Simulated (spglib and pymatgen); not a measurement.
```cif
data_C32B32Mg16
_chemical_formula_sum 'Mg16 B32 C32'
_space_group_name_H-M_alt 'Cmce'
_space_group_IT_number 64
_space_group_name_Hall '-C 2ac 2'
_cell_length_a 10.88227
_cell_length_b 9.43039
_cell_length_c 7.40738
_cell_angle_alpha 90.000
_cell_angle_beta 90.000
_cell_angle_gamma 90.000
loop_
_space_group_symop_operation_xyz
  'x, y, z'
  '-x, -y, -z'
  '-x+1/2, -y, z+1/2'
  'x+1/2, y, -z+1/2'
  'x, -y, -z'
  '-x, y, z'
  '-x+1/2, y, -z+1/2'
  'x+1/2, -y, z+1/2'
  'x+1/2, y+1/2, z'
  '-x+1/2, -y+1/2, -z'
  '-x, -y+1/2, z+1/2'
  'x, y+1/2, -z+1/2'
  'x+1/2, -y+1/2, -z'
  '-x+1/2, y+1/2, z'
  '-x, y+1/2, -z+1/2'
  'x, -y+1/2, z+1/2'
loop_
_atom_site_label
_atom_site_type_symbol
_atom_site_symmetry_multiplicity
_atom_site_Wyckoff_symbol
_atom_site_fract_x
_atom_site_fract_y
_atom_site_fract_z
_atom_site_occupancy
Mg1 Mg 8 f 0.00000 0.22150 0.49080 1
Mg2 Mg 8 d 0.15230 0.00000 0.00000 1
B1 B 16 g 0.12780 0.34060 0.24510 1
B2 B 8 e 0.25000 0.09400 0.25000 1
B3 B 8 f 0.00000 0.08800 0.22480 1
C1 C 16 g 0.12450 0.17440 0.22410 1
C2 C 8 e 0.25000 0.42650 0.25000 1
C3 C 8 f 0.00000 0.42030 0.26990 1
```

Problem. Describe the stacking of atomic layers parallel to (100) and the surface mesh of an ideal cut.

Solution. Surface mesh 7.407 Å × 9.430 Å, angle 90.0°, area 69.85 Å². The stacking repeats (up to a lateral shift) every 5.441 Å. Layers (atoms within 0.1 Å grouped), per mesh:

```
layer  height (Å)      atoms  gap to next (Å)
-----  ----------  ---------  ---------------
1            0.00  B4 C4 Mg4             1.37
2            1.37      C4 B4             0.28
3            1.66        Mg2             1.06
4            2.72      B4 C4             1.06
5            3.78        Mg2             0.28
6            4.07      B4 C4             1.37
```

Structure: Materials Project mp-3582, relaxed with DFT. Worked out with spglib and pymatgen to 0.01 Å.
